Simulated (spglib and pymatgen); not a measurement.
Space group Fd-3m, origin choice 1 (No. 227); a = b = c = 7.179 Å, α = β = γ = 90.00°

```json
[
 {"atom": "Er", "site": "8a", "symmetry": "-43m", "x": "0.0000", "y": "0.0000", "z": "0.0000"},
 {"atom": "Mn", "site": "16d", "symmetry": ".-3m", "x": "0.6250", "y": "0.6250", "z": "0.6250"}
]
```

Do the factor-group analysis of the Γ-point phonons.

Point group m-3m, 6 atoms in the primitive cell, 18 modes. Γ = T2g + A2u + Eu + 3T1u + T2u. Acoustic: T1u. IR active: 2T1u. Raman active: T2g. Silent: A2u + Eu + T2u. (Labels as in phonopy's character tables, standard setting.)

The structure is the DFT-relaxed one (GGA, GGA+U or r2SCAN) of Materials Project entry mp-571090. Analysis: spglib and pymatgen, 0.01 Å.
